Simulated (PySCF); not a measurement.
B3LYP has the VWN-RPA correlation part, as in Gaussian. 

**H₂Al, SMILES `[AlH2]` (charge 0, multiplicity 2)**

Level of theory: B3LYP-D3(BJ)/def2-TZVP run with PySCF 2.14.0.

```json
{
 "highest_occupied_spin_orbital": "-5.38 eV",
 "dipole_moment": "0.50 D",
 "total_energy": "-6628.51 eV",
 "cost": "very roughly 13 core-seconds"
}
```

```xyz
3

Al    -0.0010     0.5499     0.0000
H     -1.3703    -0.2772     0.0000
H      1.3713    -0.2722     0.0000
```
Charge 0, spin multiplicity 2.
